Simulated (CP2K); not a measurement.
CP2K 2026.2, DFT, PBE, Gaussian and plane waves, DZVP-MOLOPT bases, GTH-PBE potentials: fcc Al, atoms displaced (Al48), 48 atoms. Basis and mesh were picked for this test and aren't claimed converged.

```text
&GLOBAL
  PROJECT run
  RUN_TYPE ENERGY_FORCE
  PRINT_LEVEL LOW
  &TIMINGS
    THRESHOLD 0.005
  &END TIMINGS
&END GLOBAL
&FORCE_EVAL
  METHOD Quickstep
  &DFT
    BASIS_SET_FILE_NAME BASIS_MOLOPT
    POTENTIAL_FILE_NAME GTH_POTENTIALS
    &QS
      METHOD GPW
      EPS_DEFAULT 1.0E-12
    &END QS
    &MGRID
      CUTOFF 280
      REL_CUTOFF 50
    &END MGRID
    &XC
      &XC_FUNCTIONAL PBE
      &END XC_FUNCTIONAL
    &END XC
    &SCF
      SCF_GUESS ATOMIC
      EPS_SCF 1.0E-6
      MAX_SCF 150
      &DIAGONALIZATION
        ALGORITHM STANDARD
      &END DIAGONALIZATION
      &MIXING
        METHOD KERKER_MIXING
        ALPHA 0.15
        NBUFFER 8
      &END MIXING
      ADDED_MOS 17
      &SMEAR ON
        METHOD FERMI_DIRAC
        ELECTRONIC_TEMPERATURE [K] 1000
      &END SMEAR
    &END SCF
  &END DFT
  &SUBSYS
    &CELL
      A 8.10000000 0.00000000 0.00000000
      B 0.00000000 8.10000000 0.00000000
      C 0.00000000 0.00000000 12.15000000
    &END CELL
    &COORD
      SCALED
      Al 0.99954300 0.99933500 0.99704600
      Al 0.00303400 0.24178500 0.16976300
      Al 0.25466900 0.00562500 0.16746200
      Al 0.24835800 0.25090400 0.99749600
... (41 lines of coordinates left out) ...
      Al 0.50071500 0.75140500 0.83177200
      Al 0.74837500 0.50294700 0.83404800
      Al 0.74134100 0.75028000 0.66540100
    &END COORD
    &KIND Al
      ELEMENT Al
      BASIS_SET DZVP-MOLOPT-SR-GTH-q3
      POTENTIAL GTH-PBE-q3
    &END KIND
  &END SUBSYS
  &PRINT
    &FORCES ON
      NDIGITS 10
    &END FORCES
  &END PRINT
&END FORCE_EVAL
```

```bash
OMP_NUM_THREADS=1 mpirun -np 24 cp2k.psmp -i run.inp
```

The program reports basis functions: 624.

Machine: one whole node, AMD EPYC (Zen 5), 96 cores on 1 socket, no SMT, 12 L3 cache groups; 94 cores' worth of CPU time may be used.

On 24 ranks this takes 7.7 s. Wall times, medians of two to five repeats, each run alone on the node (launch to exit). Processes are pinned to neighbouring cores unless said otherwise. The build: conda-forge: MPICH, OpenMP, OpenBLAS, FFTW, ScaLAPACK, ELPA, COSMA, DBCSR on BLAS; another build can shift the numbers. Scratch files lie in a memory file system.

Q: Speed this job up; the result has to stay within 1.0 meV/atom in energy, 10 meV/Å in forces (largest component). Keep to 24 cores.

A: This is not unique; one that fits is going from SCF/MIXING/METHOD = KERKER_MIXING, SCF/MIXING/ALPHA = 0.15 to SCF/MIXING/METHOD = BROYDEN_MIXING, SCF/MIXING/ALPHA = 0.3, one of the fastest of the measured ones that keep the result.

```diff
-        METHOD KERKER_MIXING
-        ALPHA 0.15
+        METHOD BROYDEN_MIXING
+        ALPHA 0.3
```

Time: 7.7 s to 3.1 s (2.5× as fast). These two results differ by: energy under 0.001 meV/atom, forces (largest component) 0.0041 meV/Å. Others tried: SCF/MIXING/METHOD = BROYDEN_MIXING, SCF/MIXING/ALPHA = 0.2 (3.2 s); SCF/MIXING/METHOD = BROYDEN_MIXING, SCF/MIXING/ALPHA = 0.8 (3.3 s); SCF/MIXING/METHOD = BROYDEN_MIXING, SCF/MIXING/ALPHA = 0.15, SCF/MIXING/BETA = 1.5 (3.4 s); SCF/MIXING/METHOD = BROYDEN_MIXING, SCF/MIXING/ALPHA = 0.15, SCF/MIXING/NMIXING = 1 (3.4 s); SCF/MIXING/METHOD = BROYDEN_MIXING, SCF/MIXING/ALPHA = 0.15 (3.4 s); SCF/MIXING/METHOD = BROYDEN_MIXING, SCF/MIXING/ALPHA = 0.15, SCF/MIXING/NBUFFER = 14 (3.5 s); SCF/MIXING/METHOD = BROYDEN_MIXING, SCF/MIXING/ALPHA = 0.15, SCF/MIXING/NBUFFER = 4 (3.5 s); SCF/MIXING/METHOD = BROYDEN_MIXING, SCF/MIXING/ALPHA = 0.15, SCF/MIXING/NSKIP = 2 (3.5 s); SCF/MIXING/METHOD = PULAY_MIXING, SCF/MIXING/ALPHA = 0.15 (3.9 s); SCF/MIXING/METHOD = BROYDEN_MIXING, SCF/MIXING/ALPHA = 0.15, SCF/MIXING/NBUFFER = 2 (4.1 s). Launch, exit and the like take 0.95 s of the 3.1 s. 1 further setting of this study gave no repeated timing (cut by our limit, run once, or disturbed).
